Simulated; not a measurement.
Breaking a bond: Ga₂, triplet.

Levels of theory: UKS-PBE = unrestricted PBE/cc-pVTZ; UKS-B3LYP = unrestricted B3LYP/cc-pVTZ; MRCISD+Q = FIC MRCISD+Q on CASSCF(6,8)/cc-pVTZ, cores with 3d frozen.

Energies relative to the lowest point of each curve near equilibrium, in kJ/mol; the last columns give the difference from MRCISD+Q:

| R / Å | UKS-PBE | UKS-B3LYP | MRCISD+Q | UKS-PBE − MRCISD+Q | UKS-B3LYP − MRCISD+Q |
|---|---|---|---|---|---|
| 2.18 | 35.2 | 49.0 | 51.5 | -16.4 | -2.5 |
| 2.28 | 15.7 | 28.3 | 26.4 | -10.7 | 1.9 |
| 2.45 | 5.1 | 15.0 | 9.4 | -4.3 | 5.6 |
| 2.51 | 5.8 | 10.5 | 8.6 | -2.8 | 2.0 |
| 2.63 | 1.8 | 2.2 | 2.3 | -0.6 | -0.2 |
| 2.70 | 0.1 | 0.3 | 0.3 | -0.1 | 0.0 |
| 2.75 | 0.0 | 0.0 | 0.0 | 0.0 | 0.0 |
| 2.92 | 4.2 | 3.8 | 4.6 | -0.4 | -0.7 |
| 2.98 | 6.8 | 6.4 | 7.6 | -0.8 | -1.2 |
| 3.10 | 13.5 | 13.0 | 15.1 | -1.6 | -2.1 |
| 3.34 | 29.4 | 28.9 | 32.8 | -3.4 | -3.8 |
| 3.70 | 54.8 | 54.8 | 59.2 | -4.4 | -4.4 |
| 4.12 | 81.5 | 82.5 | 83.5 | -2.0 | -1.0 |
| 4.49 | 100.9 | 102.8 | 98.0 | 2.9 | 4.8 |
| 4.91 | 118.2 | 115.7 | — | — | — |
| 5.31 | 130.7 | 121.5 | — | — | — |
| 5.97 | 144.4 | 125.7 | — | — | — |
| 6.63 | 149.6 | 127.2 | — | — | — |
| 7.27 | 151.3 | 127.8 | — | — | — |
| 8.00 | 152.1 | 128.1 | — | — | — |

UKS-PBE is furthest from MRCISD+Q at 2.18 (-16.4 kJ/mol, below); its mean absolute difference over the points is 3.6 kJ/mol.

UKS-B3LYP is furthest from MRCISD+Q at 2.45 (5.6 kJ/mol, above); its mean absolute difference over the points is 2.2 kJ/mol.

A dash means that the run gave no value there, or that the column was ended at a point which the program doubted or which failed a test of continuity chosen for this set; such a test can also cut sound points.

The natural occupations jump between 2.51 and 2.63 Å in the active space behind MRCISD+Q.
